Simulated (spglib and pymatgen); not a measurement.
## CaZn$_{2}$ structure problem

Space group Imma (No. 74); a = 4.5492 Å, b = 7.3430 Å, c = 7.4307 Å, α = β = γ = 90.00°

| atom | site | symmetry | x | y | z |
|---|---|---|---|---|---|
| Ca | 4e | mm2 | 0.0000 | 0.2500 | 0.5527 |
| Zn | 8h | m.. | 0.0000 | 0.0642 | 0.1635 |

### Question
Compute the powder pattern for Mo Kα radiation (λ = 0.71073 Å).

### Answer
Simulated powder pattern, Mo Kα, λ = 0.71073 Å (kinematic, ideal powder, no thermal factors, no anomalous dispersion; the 30 strongest lines at most, above 1 %, up to 2θ = 45°):

| 2θ (°) | I/Imax (%) | hkl |
|---|---|---|
| 7.80 | 34 | (011) |
| 10.51 | 16 | (101) |
| 11.11 | 21 | (020) |
| 15.24 | 70 | (112) |
| 15.32 | 100 | (121) |
| 15.64 | 36 | (022) |
| 17.59 | 68 | (031) |
| 17.98 | 67 | (200) |
| 18.80 | 95 | (103) |
| 21.18 | 8.3 | (220) |
| 21.89 | 26 | (123) |
| 21.98 | 39 | (132) |
| 23.91 | 21 | (222) |
| 25.25 | 48 | (231) |
| 28.24 | 8.4 | (015) |
| 28.56 | 9.4 | (051) |
| 29.26 | 40 | (134) |
| 29.87 | 9.3 | (312) |
| 29.90 | 13 | (321) |
| 31.53 | 27 | (152) |
| 31.90 | 18 | (303) |
| 33.68 | 9.1 | (215) |
| 33.93 | 9.6 | (332) |
| 33.95 | 10 | (251) |
| 38.92 | 11 | (163) |
| 39.21 | 14 | (334) |
| 39.85 | 7.8 | (226) |
| 40.71 | 8.9 | (431) |
| 41.00 | 10 | (352) |
| 43.97 | 10 | (255) |

The structure is the DFT-relaxed one (GGA, GGA+U or r2SCAN) of Materials Project entry mp-1725. Worked out with spglib and pymatgen to 0.01 Å.
